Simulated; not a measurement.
# Ta3AgO8 (Ibam): the host for defect calculations

Aim: the runs on the perfect crystal Ta3AgO8 (Ibam) that a defect calculation needs first.

Main program and level: unnamed code; plane-wave PAW DFT, PBEsol; relaxation of the host's cell and atoms; PAW set soft_1, in the first sound run; inputs show where later runs differ.

## Step 1: The starting structure

The structure is orthorhombic, space group Ibam (No. 72). The conventional cell has a = 7.362 Å, b = 10.617 Å, c = 7.022 Å, α = 90.00°, β = 90.00°, γ = 90.00°. Ta has 7 O at 1.96 to 2.30 Å nearest. Ta has 8 O at 2.08 to 2.11 Å nearest. Nearest to Ag lie 8 O at 2.57 to 2.77 Å. Nearest to O lie 3 Ta at 2.00 to 2.30 Å and 1 Ag at 2.77 Å. Nearest to O lie 3 Ta at 1.98 to 2.08 Å. Nearest to O lie 2 Ta at 1.96 to 2.05 Å and 2 Ag at 2.57 Å. Farther neighbours and most contacts between anions are not listed.

## Step 2: Host cell relaxation

Cell and atoms are relaxed together, until forces and stress fall under their thresholds.

Input file cell/input.yaml:

```yaml
crystal:
  lattice:
    - [-3.680765, 5.308505, 3.510902]
    - [3.680765, -5.308505, 3.510902]
    - [3.680765, 5.308505, -3.510902]
  atoms:
    - { symbol: Ta, position: [0.733418, 0.239431, 0.972849] }
    - { symbol: Ta, position: [0.766582, 0.739431, 0.506013] }
    - { symbol: Ta, position: [0.25, 0.75, 0.5] }
    - { symbol: Ta, position: [0.75, 0.25, 0.5] }
    - { symbol: Ta, position: [0.233418, 0.260569, 0.493987] }
    - { symbol: Ta, position: [0.266582, 0.760569, 0.027151] }
    - { symbol: Ag, position: [0.75, 0.75, 0.0] }
    - { symbol: Ag, position: [0.25, 0.25, 0.0] }
    - { symbol: O, position: [0.350003, 0.894491, 0.835216] }
    - { symbol: O, position: [0.149997, 0.985213, 0.544488] }
    - { symbol: O, position: [0.940725, 0.485213, 0.835216] }
    - { symbol: O, position: [0.559275, 0.394491, 0.544488] }
    - { symbol: O, position: [0.5664585, 0.1186295, 0.685088] }
    - { symbol: O, position: [0.9335415, 0.6186295, 0.552171] }
    - { symbol: O, position: [0.323155, 0.507695, 0.83085] }
    - { symbol: O, position: [0.176845, 0.007695, 0.18454] }
    - { symbol: O, position: [0.823155, 0.992305, 0.81546] }
    - { symbol: O, position: [0.676845, 0.492305, 0.16915] }
    - { symbol: O, position: [0.0664585, 0.3813705, 0.447829] }
    - { symbol: O, position: [0.4335415, 0.8813705, 0.314912] }
    - { symbol: O, position: [0.850003, 0.014787, 0.455512] }
    - { symbol: O, position: [0.440725, 0.605509, 0.455512] }
    - { symbol: O, position: [0.059275, 0.514787, 0.164784] }
    - { symbol: O, position: [0.649997, 0.105509, 0.164784] }
basis:
  ecutwfc: 420
  xc_grid: 2
hamiltonian:
  xc: pbesol
  pseudopotentials: { kind: paw, paw: { folder: soft_1 }, xc_functional: pbe }
kpoints:
  mp_grid: { grid: [6, 6, 6] }
scf:
  occupations: { method: fixed }
  max_iter: 100
relax:
  f_tol: 0.005
  max_steps: 60
  cell: {}
output:
  forces: true
  stress: true
checkpoint:
  write: "../cell.run"
  compress: false
  write_wavefunctions: false
  write_every: 100000
```

The run is started by

```
> dft run input.yaml --threads 4 --pin off --max-ram 15073MiB --backend cpu --events-out ev --progress --plain --runs-dir out
```

Numbers of over 12 decimals in the logs are rounded to 6 here.

Output:

```text
[... repeated set-up lines and file paths are left out, and long positions are rounded to six places ...]
Engine: dft, aarch64-unknown-linux-gnu
Pseudopotentials: kind: paw
Pseudopotential: Ta, paw, valence charge 13, recommended cutoff 420 eV (normal), soft_1/Ta.paw
Pseudopotential: Ag, paw, valence charge 19, recommended cutoff 420 eV (normal), soft_1/Ag.paw
Pseudopotential: O, paw, valence charge 6, recommended cutoff 420 eV (normal), soft_1/O.paw
Functional definition: PBEsol
  exchange = pbesol_x
  correlation = pbesol_c
Crystal: 24 atoms, lattice volume = 274.403 Å³
Basis set: ecut = 420 eV, 5387 PW (Γ), exchange–correlation on 100×100×100 points (8 copies of the dense FFT grid, shifted against one another)
Bands: 130, of which v1, the nominal top of the filled ones, is band 106 counted from 1 (105 counted from 0)
Symmetry: 8 space group operations
Space group: Ibam (ITA 72), of the structure as read, at distance tolerance 6.5e-5 Å
k-points: 46 of 216
Non-local potential: Ta, projectors of the file, l = 0: 3, l = 1: 2, l = 2: 2, l = 3: 1
Non-local potential: Ag, projectors of the file, l = 0: 3, l = 1: 2, l = 2: 2, l = 3: 1
Non-local potential: O, projectors of the file, l = 0: 2, l = 1: 2, l = 2: 1
PAW form: soft (Blöchl's): semilocal exchange-correlation on the pseudo side does not see the compensation charge
PAW frozen core: Ta, regenerated for the run's functional, and the local potential with it (the file was generated under x = pbe(κ = 0.804, μ = 0.219515), c = pbe(β = 0.066725))
PAW frozen core: Ag, regenerated for the run's functional, and the local potential with it (the file was generated under x = pbe(κ = 0.804, μ = 0.219515), c = pbe(β = 0.066725))
PAW frozen core: O, regenerated for the run's functional, and the local potential with it (the file was generated under x = pbe(κ = 0.804, μ = 0.219515), c = pbe(β = 0.066725))
PAW one-centre angular grid: Ta, 590 points (default); XC on 64 Gauss nodes
PAW one-centre angular grid: Ag, 590 points (default); XC on 64 Gauss nodes
PAW one-centre angular grid: O, 110 points (default); XC on 64 Gauss nodes
Initial density: superposition of atomic densities (chi_scale 0.1, normalization cell, long waves kept (reshape's long-wave potential 0.15 eV rms))
Initial wavefunctions: pseudopotential atomic-orbital guess
Functional: x = pbesol(κ = 0.804, μ = 0.123457), c = pbesol(β = 0.046)
SCF iter   1: F=—  HF=-82884.613062 eV  |F-HF|=—  |Δ(HF+E_count)|=         —  Δρ=6.78e-2  dr2=1.13e1  ethr=3.10e-3  ⟨swp⟩=4.1  Hψ=16715  notcnv=0  defer=809
preconditioner: auto → Resta (q_TF=auto, 2.613 Å⁻¹)  ε∞=6.8  [insulator: Δε(μ)=2.761 eV  Ē_g=11.367 eV  n_scr=64 (ndim 8)  ℏωp=27.3 eV  f_vac=0.000  ε∞_Penn≈6.8]
SCF iter   2: F=—  HF=-82882.558012 eV  |F-HF|=—  |Δ(HF+E_count)|=    2.06e0  Δρ=3.31e-2  dr2=1.93e0  ethr=3.10e-3  ⟨swp⟩=2.3  Hψ=11237  notcnv=0  defer=935
SCF iter   3: F=—  HF=-82882.422725 eV  |F-HF|=—  |Δ(HF+E_count)|=   1.35e-1  Δρ=1.28e-2  dr2=4.08e-1  ethr=9.09e-4  ⟨swp⟩=2.2  Hψ=6980  notcnv=0  defer=997
SCF iter   4: F=—  HF=-82882.405606 eV  |F-HF|=—  |Δ(HF+E_count)|=   1.71e-2  Δρ=5.21e-3  dr2=6.14e-2  ethr=1.92e-4  ⟨swp⟩=2.1  Hψ=9300  notcnv=0  defer=1007
SCF iter   5: F=—  HF=-82882.398485 eV  |F-HF|=—  |Δ(HF+E_count)|=   7.12e-3  Δρ=1.45e-3  dr2=5.58e-3  ethr=2.90e-5  ⟨swp⟩=2.0  Hψ=7995  notcnv=0  defer=1012
SCF iter   6: F=—  HF=-82882.400370 eV  |F-HF|=—  |Δ(HF+E_count)|=   1.88e-3  Δρ=5.00e-4  dr2=5.70e-4  ethr=2.63e-6  ⟨swp⟩=2.0  Hψ=8294  notcnv=0  defer=1007
SCF iter   7: F=—  HF=-82882.400438 eV  |F-HF|=—  |Δ(HF+E_count)|=   6.82e-5  Δρ=3.25e-4  dr2=2.46e-4  ethr=2.69e-7  ⟨swp⟩=2.0  Hψ=8455  notcnv=0  defer=881
SCF iter   8: F=—  HF=-82882.400414 eV  |F-HF|=—  |Δ(HF+E_count)|=   2.42e-5  Δρ=6.45e-5  dr2=1.26e-5  ethr=1.16e-7  ⟨swp⟩=2.0  Hψ=8363  notcnv=0  defer=834
SCF iter   9: F=—  HF=-82882.400153 eV  |F-HF|=—  |Δ(HF+E_count)|=   2.61e-4  Δρ=1.85e-5  dr2=1.02e-6  ethr=5.95e-9  ⟨swp⟩=2.0  Hψ=7909  notcnv=0  defer=828
SCF iter  10: F=—  HF=-82882.400153 eV  |F-HF|=—  |Δ(HF+E_count)|=   6.20e-7  Δρ=8.51e-6  dr2=1.69e-7  ethr=4.82e-10  ⟨swp⟩=2.0  Hψ=9660  notcnv=0  defer=828
SCF iter  11: F=-82882.400153 eV  HF=-82882.400153 eV  |F-HF|=1.00e-8  |Δ(HF+E_count)|=   1.81e-8  Δρ=3.24e-6  dr2=2.46e-8  ethr=4.72e-11  ⟨swp⟩=4.0  Hψ=18792  notcnv=0
SCF 1 converged in 11 iterations: F = -82882.400153 eV  dr2 = 2.46e-8
  greatest PAW one-centre occupation: 1.000 electrons in one spin orbital (limit 2), on the Ag atom at site 7 (counted from 0), in its partial waves of l = 0
relax step   1: F+E_penalty+E_count = -82882.40015338 eV  Δ(F+E_penalty+E_count) = +0.000e0 eV  max|allowed force component| = 1.433e-1 eV/Å  Δτ_max = 0.0000 Å  P = -8.489 GPa  Ω = 274.403 Å³  (11 SCF iters, dr2 threshold 1.00e-7 eV, accepted)
[... the SCF cycles and remarks between the steps are left out from here to the last step ...]
relax step   2: F+E_penalty+E_count = -82882.67267645 eV  Δ(F+E_penalty+E_count) = -2.725e-1 eV  max|allowed force component| = 1.712e-1 eV/Å  Δτ_max = 0.0291 Å  P = +2.085 GPa  Ω = 262.521 Å³  energy of the carried Pulay correction = +3.408e-2 eV  (7 SCF iters, dr2 threshold 2.40e-6 eV, accepted)
relax step   3: F+E_penalty+E_count = -82882.68743258 eV  Δ(F+E_penalty+E_count) = -1.476e-2 eV  max|allowed force component| = 7.518e-2 eV/Å  Δτ_max = 0.0122 Å  P = -0.001 GPa  Ω = 264.897 Å³  energy of the carried Pulay correction = +2.715e-2 eV  (6 SCF iters, dr2 threshold 2.40e-6 eV, accepted)
relax step   4: F+E_penalty+E_count = -82882.68961164 eV  Δ(F+E_penalty+E_count) = -2.179e-3 eV  max|allowed force component| = 5.734e-2 eV/Å  Δτ_max = 0.0041 Å  P = -0.056 GPa  Ω = 264.839 Å³  energy of the carried Pulay correction = +2.732e-2 eV  (5 SCF iters, dr2 threshold 3.53e-7 eV, accepted)
relax step   5: F+E_penalty+E_count = -82882.69508684 eV  Δ(F+E_penalty+E_count) = -5.475e-3 eV  max|allowed force component| = 8.304e-2 eV/Å  Δτ_max = 0.0407 Å  P = +0.025 GPa  Ω = 264.165 Å³  energy of the carried Pulay correction = +2.928e-2 eV  (7 SCF iters, dr2 threshold 2.05e-7 eV, accepted)
relax step   6: F+E_penalty+E_count = -82882.69636354 eV  Δ(F+E_penalty+E_count) = -1.277e-3 eV  max|allowed force component| = 2.484e-2 eV/Å  Δτ_max = 0.0089 Å  P = +0.046 GPa  Ω = 264.210 Å³  energy of the carried Pulay correction = +2.915e-2 eV  (5 SCF iters, dr2 threshold 4.31e-7 eV, accepted)
relax step   7: F+E_penalty+E_count = -82882.69644445 eV  Δ(F+E_penalty+E_count) = -8.091e-5 eV  max|allowed force component| = 1.266e-2 eV/Å  Δτ_max = 0.0019 Å  P = -0.005 GPa  Ω = 264.266 Å³  energy of the carried Pulay correction = +2.899e-2 eV  (5 SCF iters, dr2 threshold 3.86e-8 eV, accepted)
relax step   8: F+E_penalty+E_count = -82882.69648621 eV  Δ(F+E_penalty+E_count) = -4.176e-5 eV  max|allowed force component| = 1.263e-2 eV/Å  Δτ_max = 0.0027 Å  P = -0.007 GPa  Ω = 264.267 Å³  energy of the carried Pulay correction = +2.898e-2 eV  (6 SCF iters, dr2 threshold 1.00e-8 eV, accepted)
relax step   9: F+E_penalty+E_count = -82882.69664788 eV  Δ(F+E_penalty+E_count) = -1.617e-4 eV  max|allowed force component| = 1.476e-3 eV/Å  Δτ_max = 0.0014 Å  P = +0.000 GPa  Ω = 264.228 Å³  energy of the carried Pulay correction = +2.910e-2 eV  (6 SCF iters, dr2 threshold 9.98e-9 eV, accepted)
relax step  10: F+E_penalty+E_count = -82882.67324574 eV  Δ(F+E_penalty+E_count) = +2.340e-2 eV  max|allowed force component| = 1.677e-3 eV/Å  Δτ_max = 0.0000 Å  P = -0.173 GPa  Ω = 264.228 Å³  stress off target by 1.96e-1 GPa  SCF on the basis re-selected at this cell (its energy is not comparable with the rows above)  (7 SCF iters)
relax step  11: F+E_penalty+E_count = -82882.67416227 eV  Δ(F+E_penalty+E_count) = -9.165e-4 eV  max|allowed force component| = 2.146e-3 eV/Å  Δτ_max = 0.0024 Å  P = +0.068 GPa  Ω = 263.945 Å³  energy of the carried Pulay correction = +8.134e-4 eV  (5 SCF iters, dr2 threshold 9.62e-8 eV, accepted)
relax step  12: F+E_penalty+E_count = -82882.67398676 eV  Δ(F+E_penalty+E_count) = +1.755e-4 eV  max|allowed force component| = 5.871e-4 eV/Å  Δτ_max = 0.0003 Å  P = +0.003 GPa  Ω = 264.012 Å³  energy of the carried Pulay correction = +6.198e-4 eV  (4 SCF iters, dr2 threshold 1.43e-8 eV, accepted)
iter 1 solved again at ethr=2.48e-8 eV; its pass at ethr=3.10e-3 eV (dr2=5.25e-5 eV) is discarded
SCF iter   1: F=—  HF=-82882.673754 eV  |F-HF|=—  |Δ(HF+E_count)|=         —  Δρ=6.12e-6  dr2=2.14e-8  ethr=2.48e-8  ⟨swp⟩=4.0  Hψ=34293  notcnv=0  defer=1012
SCF iter   2: F=—  HF=-82882.673380 eV  |F-HF|=—  |Δ(HF+E_count)|=   3.74e-4  Δρ=3.33e-6  dr2=7.89e-9  ethr=1.01e-11  ⟨swp⟩=3.1  Hψ=12815  notcnv=0  defer=874
SCF iter   3: F=—  HF=-82882.673380 eV  |F-HF|=—  |Δ(HF+E_count)|=   7.41e-9  Δρ=1.62e-6  dr2=5.79e-9  ethr=3.72e-12  ⟨swp⟩=2.0  Hψ=8564  notcnv=0  defer=874
SCF iter   4: F=—  HF=-82882.673380 eV  |F-HF|=—  |Δ(HF+E_count)|=   1.02e-9  Δρ=4.47e-7  dr2=5.15e-10  ethr=2.73e-12  ⟨swp⟩=2.0  Hψ=8047  notcnv=0  defer=874
SCF iter   5: F=-82882.673380 eV  HF=-82882.673380 eV  |F-HF|=2.91e-11  |Δ(HF+E_count)|=  5.82e-11  Δρ=1.77e-7  dr2=8.97e-11  ethr=1.00e-12  ⟨swp⟩=4.0  Hψ=18705  notcnv=0
SCF 13 converged in 5 iterations: F = -82882.673380 eV  dr2 = 8.97e-11
relax step  13: F+E_penalty+E_count = -82882.67337973 eV  Δ(F+E_penalty+E_count) = +6.070e-4 eV  max|allowed force component| = 5.887e-4 eV/Å  Δτ_max = 0.0000 Å  P = +0.001 GPa  Ω = 264.012 Å³  stress off target by 2.66e-3 GPa  SCF on the basis re-selected at this cell (its energy is not comparable with the rows above)  (5 SCF iters)
basis re-selected at this cell: Δ(F+E_penalty+E_count) = +6.070e-4 eV, ΔP = -0.002 GPa vs the last step (what re-selecting the basis moved, of the pressure what is left beyond the Pulay correction that the steps carried, after the strain that the cell walked [...]
SCF converged after 5 iterations
Free energy (F): -82882.673380 eV
Harris-Foulkes:  -82882.673380 eV  (|F-HF|=2.91e-11)
Internal energy: -82882.673380 eV  (E = F + TS)
E sigma→0 (E₀):  -82882.673380 eV
Fermi energy:    11.959374 eV
--- Per-component energies (eV) ---
  E_band       = -1448.350941
  E_kinetic    = 5960.120436
  E_local      = -13541.326548  (includes V_loc(G=0)·N_el)
  E_nonlocal   = 877.921856
  E_hartree    = 5414.021797
  E_xc         = -3347.817526
  E_vxc        = -3238.298368  (∫ρ·V_xc dr)
  E_paw        = -59384.566465  (= ΣΔE_a)
  E_vpaw       = -2334.826450  (= ΣTr[D̂ρ^β])
  E_aug_tail   = 0.013906  (compensation charges beyond the density's cutoff)
  E_ewald      = -18863.533200
  E_core_change = 2.492364  (= ΣΔE_core)
  E_smearing   = -0.000000  (= −TS)
  E_closure    = 0.000000  (closes the sum)
  Σ components = -82882.673380   (vs F -82882.673380, Δ=0.00e0)
--- Forces (eV/Å), atoms counted from 1 ---
  atom   1  Ta     0.00012811    -0.00013000     0.00000000
  atom   2  Ta     0.00012811     0.00013000    -0.00000000
  atom   3  Ta     0.00000000     0.00000000     0.00000000
  atom   4  Ta     0.00000000     0.00000000     0.00000000
  atom   5  Ta    -0.00012811    -0.00013000     0.00000000
  atom   6  Ta    -0.00012811     0.00013000     0.00000000
  atom   7  Ag    -0.00000000     0.00000000     0.00000000
  atom   8  Ag     0.00000000     0.00000000     0.00000000
  atom   9  O     -0.00030590    -0.00039177     0.00045442
  atom  10  O     -0.00030590     0.00039177    -0.00045442
  atom  11  O     -0.00030590    -0.00039177    -0.00045442
  atom  12  O     -0.00030590     0.00039177     0.00045442
  atom  13  O      0.00007887    -0.00058868     0.00000000
  atom  14  O      0.00007887     0.00058868     0.00000000
  atom  15  O      0.00039956     0.00021298    -0.00000000
  atom  16  O      0.00039956    -0.00021298     0.00000000
  atom  17  O     -0.00039956     0.00021298     0.00000000
  atom  18  O     -0.00039956    -0.00021298     0.00000000
  atom  19  O     -0.00007887    -0.00058868     0.00000000
  atom  20  O     -0.00007887     0.00058868     0.00000000
  atom  21  O      0.00030590    -0.00039177     0.00045442
  atom  22  O      0.00030590    -0.00039177    -0.00045442
  atom  23  O      0.00030590     0.00039177     0.00045442
  atom  24  O      0.00030590     0.00039177    -0.00045442
  max |Σ_I F_I| component: 3.47e-18 eV/Å
--- Stress (GPa, compression-positive) ---
        0.000771       0.000000       0.000000
        0.000000       0.002656       0.000000
        0.000000       0.000000      -0.001141
  P = ⅓ Tr σ = 0.0008 GPa (0.008 kbar)
--- Relaxed structure (11 steps of the walk, 11 accepted, 2 SCFs on fresh bases) ---
  F+E_penalty+E_count = -82882.67337973 eV   max|allowed force component| = 5.887e-4 eV/Å   (the final SCF, on the basis selected at the relaxed cell)
  cell:  # Å, volume = 264.0123 Å³
    - [-3.633169, 5.260771, 3.453260]
    - [3.633169, -5.260771, 3.453260]
    - [3.633169, 5.260771, -3.453260]
  atoms:
    - { symbol: Ta, position: [0.730654, 0.239990, 0.970644] }
    - { symbol: Ta, position: [0.769346, 0.739990, 0.509336] }
    - { symbol: Ta, position: [0.25, 0.75, 0.5] }
    - { symbol: Ta, position: [0.75, 0.250000, 0.5] }
    - { symbol: Ta, position: [0.230654, 0.260010, 0.490664] }
    - { symbol: Ta, position: [0.269346, 0.760010, 0.029356] }
    - { symbol: Ag, position: [0.750000, 0.750000, 1.258569181440313e-18] }
    - { symbol: Ag, position: [0.25, 0.25, 4.713792924629474e-19] }
    - { symbol: O, position: [0.352622, 0.892756, 0.834068] }
    - { symbol: O, position: [0.147378, 0.981446, 0.540133] }
    - { symbol: O, position: [0.941313, 0.481446, 0.834068] }
    - { symbol: O, position: [0.558687, 0.392756, 0.540133] }
    - { symbol: O, position: [0.562544, 0.123196, 0.685740] }
    - { symbol: O, position: [0.937456, 0.623196, 0.560652] }
    - { symbol: O, position: [0.324574, 0.504488, 0.829062] }
    - { symbol: O, position: [0.175426, 0.004488, 0.179914] }
    - { symbol: O, position: [0.824574, 0.995512, 0.820086] }
    - { symbol: O, position: [0.675426, 0.495512, 0.170938] }
    - { symbol: O, position: [0.062544, 0.376804, 0.439348] }
    - { symbol: O, position: [0.437456, 0.876804, 0.314260] }
    - { symbol: O, position: [0.852622, 0.018554, 0.459867] }
    - { symbol: O, position: [0.441313, 0.607244, 0.459867] }
    - { symbol: O, position: [0.058687, 0.518554, 0.165932] }
    - { symbol: O, position: [0.647378, 0.107244, 0.165932] }
```

The job ended after 4.3 min (4 threads of Arm Neoverse V2, shared host; peak memory 1.7 GiB).

The steps of the relaxation:

| step | energy less that of the first step (eV) | largest force component (eV/Å) | pressure (GPa) | volume (Å³) |
| --- | --- | --- | --- | --- |
| 1 | 0.0000 | 0.1433 | -8.49 | 274.40 |
| 2 | -0.2725 | 0.1712 | 2.09 | 262.52 |
| 3 | -0.2873 | 0.0752 | 0.00 | 264.90 |
| 4 | -0.2895 | 0.0573 | -0.06 | 264.84 |
| 5 | -0.2949 | 0.0830 | 0.03 | 264.16 |
| 6 | -0.2962 | 0.0248 | 0.05 | 264.21 |
| 7 | -0.2963 | 0.0127 | -0.01 | 264.27 |
| 8 | -0.2963 | 0.0126 | -0.01 | 264.27 |
| 9 | -0.2965 | 0.0015 | 0.00 | 264.23 |
| 10 | -0.2731 | 0.0017 | -0.17 | 264.23 |
| 11 | -0.2740 | 0.0021 | 0.07 | 263.95 |
| 12 | -0.2738 | 0.0006 | 0.00 | 264.01 |
| 13* | -0.2732 | 0.0006 | 0.00 | 264.01 |

Relaxation steps marked * repeat the geometry before them on a plane-wave basis chosen anew for their cell, so energy and pressure can jump there. The log counts 2 steps on a newly chosen plane-wave basis, not all of them marked here; energy and pressure can jump at such steps.

Forces are held to the 8 operations that the run works with; a distortion that breaks them can't arise in this run.

| conventional cell, symmetrised | before | after | change |
| --- | --- | --- | --- |
| a (Å) | 7.362 | 7.266 | -1.3 % |
| b (Å) | 10.617 | 10.522 | -0.9 % |
| c (Å) | 7.022 | 6.907 | -1.6 % |
| volume (Å³/atom) | 11.43 | 11.00 | -3.8 % |

The atoms that moved most (Å, as changes of fractional coordinates times the final cell):

| atom | dx | dy | dz | length |
| --- | --- | --- | --- | --- |
| O13 | 0.033 | -0.041 | 0.000 | 0.053 |
| O14 | 0.033 | 0.041 | 0.000 | 0.053 |
| O19 | -0.033 | -0.041 | 0.000 | 0.053 |
| O20 | -0.033 | 0.041 | 0.000 | 0.053 |
| Ta6 | -0.004 | 0.029 | 0.000 | 0.029 |
| Ta2 | 0.004 | 0.029 | 0.000 | 0.029 |
| Ta1 | 0.004 | -0.029 | 0.000 | 0.029 |
| Ta5 | -0.004 | -0.029 | 0.000 | 0.029 |

Numbers from this step:

```yaml
pressure: 7.62e-4 GPa
```

The relaxation ends with a largest force component of 5.9e-4 eV/Å and a pressure of 0.00 GPa.

(Continued in part 2 of 3.)

[Logs are printed without paths, hosts, clocks, repeated set-up lines and the standing remarks that a program may print on its own settings, such as how far it seeks lower states.]

[Hosts, paths, dates, database ids (printed as entryN), source tags and the programs' standing remarks are cut or masked in the printed files.]

[Runs of the host that timed out are not shown.]

[For some hosts the program warned that the k-mesh of the response run may be too coarse for force constants and the static dielectric constant; such warnings are not always shown.]
